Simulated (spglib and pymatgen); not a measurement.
La(SiRu)2: one structure

```
CELL_PARAMETERS angstrom
     -2.11578     2.11578     4.99118
      2.11578    -2.11578     4.99118
      2.11578     2.11578    -4.99118
ATOMIC_POSITIONS crystal
  La 0.00000 0.00000 0.00000
  Si 0.64127 0.64127 0.00000
  Si 0.35873 0.35873 0.00000
  Ru 0.25000 0.75000 0.50000
  Ru 0.75000 0.25000 0.50000
```

**Question.** Give it as an XYZ file.

**Answer.** 
```xyz
5
Lattice="-2.1158 2.1158 4.9912 2.1158 -2.1158 4.9912 2.1158 2.1158 -4.9912" Properties=species:S:1:pos:R:3 pbc="T T T"
La     0.0000     0.0000     0.0000
Si     0.0000     0.0000     6.4014
Si     0.0000     0.0000     3.5810
Ru     2.1158     0.0000     2.4956
Ru     0.0000     2.1158     2.4956
```

Structure: Materials Project mp-5105, relaxed with DFT. By spglib and pymatgen, symprec 0.01 Å.
